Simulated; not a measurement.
Output of an unnamed-code run (abridged):

```
WARN dft: RAYON_NUM_THREADS=1 ignored (pool sized by the plan → 1); use --threads N
Pseudopotentials: kind: paw
Pseudopotential: Rb, paw, valence charge 9
Pseudopotential: Mg, paw, valence charge 10
Pseudopotential: F, paw, valence charge 7
Crystal: 10 atoms, lattice volume = 326.786 Å³
Basis set: ecut = 420 eV, 6419 PW (Γ), exchange–correlation on 54×54×270 points (8 copies of the dense FFT grid, shifted against one another)
Bands: 50, of which v1, the nominal top of the filled ones, is band 40 counted from 1 (39 counted from 0)
Symmetry: 8 space group operations
Space group: P4mm (ITA 99), of the structure as read, at distance tolerance 6.9e-5 Å
k-points: 10 of 36
PAW frozen core: Rb, regenerated for the run's functional, and the local potential with it
PAW frozen core: Mg, regenerated for the run's functional, and the local potential with it
PAW frozen core: F, regenerated for the run's functional, and the local potential with it
Initial density: superposition of atomic densities (neutral atoms: chi_scale 0, normalization atom), corrected by the library's trained network
Initial wavefunctions: pseudopotential atomic-orbital guess
Eigensolver: davidson
Functional: x = pbesol(κ = 0.804, μ = 0.12345679012345678), c = pbesol(β = 0.046)
SCF iter   1: F=—  HF=-15075.652964 eV  |F-HF|=—  |Δ(HF+E_count)|=         —  Δρ=8.43e-3  dr2=1.45e-1  ethr=1.77e-3  ⟨swp⟩=8.6  Hψ=2246  notcnv=0  defer=5
all-band conjugate gradients solve this SCF's bands
preconditioner: auto → Resta (q_TF=auto, 2.158 Å⁻¹)
SCF iter   2: F=—  HF=-15075.613099 eV  |F-HF|=—  |Δ(HF+E_count)|=   3.99e-2  Δρ=2.36e-3  dr2=8.73e-3  ethr=1.81e-4  ⟨swp⟩=2.3  Hψ=951  notcnv=0  defer=41
SCF iter   3: F=—  HF=-15075.610889 eV  |F-HF|=—  |Δ(HF+E_count)|=   2.21e-3  Δρ=5.09e-4  dr2=7.73e-4  ethr=1.09e-5  ⟨swp⟩=2.0  Hψ=832  notcnv=0  defer=41
SCF iter   4: F=—  HF=-15075.611076 eV  |F-HF|=—  |Δ(HF+E_count)|=   1.87e-4  Δρ=1.94e-4  dr2=7.31e-5  ethr=9.66e-7  ⟨swp⟩=2.0  Hψ=784  notcnv=0  defer=41
SCF iter   5: F=—  HF=-15075.610892 eV  |F-HF|=—  |Δ(HF+E_count)|=   1.84e-4  Δρ=8.85e-5  dr2=1.46e-5  ethr=9.14e-8  ⟨swp⟩=2.0  Hψ=925  notcnv=0  defer=41
SCF iter   6: F=—  HF=-15075.610890 eV  |F-HF|=—  |Δ(HF+E_count)|=   1.35e-6  Δρ=1.52e-5  dr2=4.11e-7  ethr=1.82e-8  ⟨swp⟩=2.0  Hψ=731  notcnv=0  defer=41
SCF iter   7: F=-15075.610891 eV  HF=-15075.610891 eV  |F-HF|=7.72e-9  |Δ(HF+E_count)|=   7.33e-7  Δρ=5.32e-6  dr2=5.25e-8  ethr=1.25e-10  ⟨swp⟩=15.4  Hψ=2874  notcnv=0
SCF 1 converged in 7 iterations: F = -15075.610891 eV  dr2 = 5.25e-8
SCF converged after 7 iterations
Free energy (F): -15075.610891 eV
Harris-Foulkes:  -15075.610891 eV  (|F-HF|=7.72e-9)
Internal energy: -15075.610891 eV  (E = F + TS)
E sigma→0 (E₀):  -15075.610891 eV
Fermi energy:    0.428749 eV
--- Per-component energies (eV) ---
  E_band       = -1386.486254
  E_kinetic    = 1783.057179
  E_local      = -51377.770617  (includes V_loc(G=0)·N_el)
  E_nonlocal   = 983.511891
  E_hartree    = 24356.053247
  E_xc         = -792.908828
  E_vxc        = -962.325197  (∫ρ·V_xc dr)
  E_paw        = -6863.282890  (= ΣΔE_a)
  E_vpaw       = -525.064939  (= ΣTr[D̂ρ^β])
  E_aug_tail   = 0.012385  (compensation charges beyond the density's cutoff)
  E_ewald      = 16835.097020
  E_core_change = 0.619722  (= ΣΔE_core)
  E_smearing   = -0.000000  (= −TS)
  E_closure    = -0.000000  (closes the sum)
  Σ components = -15075.610891   (vs F -15075.610891, Δ=0.00e0)
--- Forces (eV/Å), atoms counted from 1 ---
  atom   1  Rb     0.00000000     0.00000000    -0.09728773
  atom   2  Mg     0.00000000     0.00000000     1.06336029
  atom   3  F     -0.00000000     0.00000000    -0.11256030
  atom   4  F     -0.00000000     0.00000000    -0.51517682
  atom   5  F      0.00000000     0.00000000    -0.51517682
  atom   6  Rb     0.00000000     0.00000000     0.12915004
  atom   7  Mg     0.00000000     0.00000000     0.29519421
  atom   8  F      0.00000000     0.00000000    -0.23132467
  atom   9  F      0.00000000     0.00000000    -0.00801568
  atom  10  F     -0.00000000     0.00000000    -0.00801568
  max |Σ_I F_I| component: 1.47e-4 eV/Å
--- Stress (GPa, compression-positive) ---
       -0.853385       0.000000       0.000000
        0.000000      -0.853385       0.000000
        0.000000       0.000000       0.039924
  P = ⅓ Tr σ = -0.5556 GPa (-5.556 kbar)
  The stress holds the Pulay correction. Without it, at fixed plane waves, as pw.x and ABINIT print it: P = -0.7839 GPa
--- Band table (eV; the first three rows and the last of 10) ---
  k-point 0: bands = ["-74.1031", "-73.0657", "-41.1194", "-41.0152", "-41.0152", "-40.0260", "-40.0260", "-40.0106", "-25.1743", "-24.6441", "-22.4162", "-22.4059", "-22.0563", "-21.9598", "-21.9513", "-21.0371", "-9.4074", "-9.1702", "-9.1702", [...]
  k-point 1: bands = ["-74.1031", "-73.0657", "-41.1194", "-41.0165", "-41.0151", "-40.0275", "-40.0259", "-40.0105", "-25.1594", "-24.6185", "-22.3997", "-22.3753", "-22.0642", "-21.9808", "-21.9742", "-21.0502", "-9.4077", "-9.2107", "-9.1399", [...]
  k-point 2: bands = ["-74.1031", "-73.0657", "-41.1193", "-41.0191", "-41.0151", "-40.0305", "-40.0259", "-40.0104", "-25.1293", "-24.5652", "-22.3839", "-22.2814", "-22.0816", "-22.0435", "-22.0161", "-21.0760", "-9.4078", "-9.2930", "-9.0775", [...]
  k-point 9: bands = ["-74.1031", "-73.0656", "-41.1191", "-41.0203", "-41.0203", "-40.0319", "-40.0319", "-40.0102", "-25.0783", "-24.4845", "-22.2062", "-22.1262", "-22.1262", "-22.1163", "-22.1163", "-21.0835", "-9.5563", "-9.5563", "-9.4766", [...]
```

The structure:

```
CELL_PARAMETERS angstrom
      4.03665     0.00000     0.00000
      0.00000     4.03665     0.00000
      0.00000     0.00000    20.05500
ATOMIC_POSITIONS crystal
  Rb 0.00000 0.00000 0.44968
  Mg 0.50000 0.50000 0.34904
  F  0.50000 0.50000 0.44968
  F  0.00000 0.50000 0.34904
  F  0.50000 0.00000 0.34904
  Rb 0.00000 0.00000 0.65096
  Mg 0.50000 0.50000 0.55032
  F  0.50000 0.50000 0.65096
  F  0.00000 0.50000 0.55032
  F  0.50000 0.00000 0.55032
```

### Question
Reconstruct the input of this run.

### Answer
Other spellings and defaults could give the same log, and not every line can be read from it. The input that was run (DFT, PBEsol, plane waves, default PAW files made with PBE):

Input for the unnamed code:
```yaml
crystal:
  lattice:
    - [4.03664500, 0.00000000, 0.00000000]
    - [0.00000000, 4.03664500, 0.00000000]
    - [0.00000000, 0.00000000, 20.05499700]
  atoms:
    - { symbol: Rb, position: [0.00000000, 0.00000000, 0.44967800] }
    - { symbol: Mg, position: [0.50000000, 0.50000000, 0.34904000] }
    - { symbol: F, position: [0.50000000, 0.50000000, 0.44967800] }
    - { symbol: F, position: [0.00000000, 0.50000000, 0.34904000] }
    - { symbol: F, position: [0.50000000, 0.00000000, 0.34904000] }
    - { symbol: Rb, position: [0.00000000, 0.00000000, 0.65096000] }
    - { symbol: Mg, position: [0.50000000, 0.50000000, 0.55031600] }
    - { symbol: F, position: [0.50000000, 0.50000000, 0.65096000] }
    - { symbol: F, position: [0.00000000, 0.50000000, 0.55031600] }
    - { symbol: F, position: [0.50000000, 0.00000000, 0.55031600] }
basis:
  ecutwfc: 420.0
kpoints:
  mp_grid:
    grid: [6, 6, 1]
hamiltonian:
  xc: pbesol
  pseudopotentials:
    kind: paw
scf:
  occupations:
    method: fermi_dirac
    width: 0.05
output:
  forces: true
  eigenvalues: true
  stress: true
```

The starting cell comes from a database of computed structures (which also holds hypothetical and non-ambient phases and stackings), without a prior relaxation at this level. The slab is cut from that crystal, and its faces are unrelaxed. Its lattice was rescaled by up to half a per cent. Spin polarisation is off, though cut faces can carry moments; a gap of a slab can lie between surface states. The two faces of this cut differ, and no dipole correction was used. Forces in this geometry exceed 1 eV/Å.

The unnamed code is a first-principles code.
